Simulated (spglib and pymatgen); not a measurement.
YbCu$_{4}$Ni in F-43m

Space group F-43m (No. 216); a = b = c = 6.8945 Å, α = β = γ = 90.00°

| atom | site | symmetry | x | y | z |
|---|---|---|---|---|---|
| Yb | 4a | -43m | 0.0000 | 0.0000 | 0.0000 |
| Cu | 16e | .3m | 0.3757 | 0.3757 | 0.3757 |
| Ni | 4d | -43m | 0.7500 | 0.7500 | 0.7500 |

Q: How many optical modes are there at Γ, of which symmetry, and which show in IR and Raman spectra?

A: Point group -43m, 6 atoms in the primitive cell, 18 modes. Γ = A1 + E + T1 + 4T2. Acoustic: T2. IR active: 3T2. Raman active: A1 + E + 3T2. Silent: T1. (Labels as in phonopy's character tables, standard setting.)

The structure is the DFT-relaxed one (GGA, GGA+U or r2SCAN) of Materials Project entry mp-1077341. (spglib and pymatgen; tolerance 0.01 Å.)
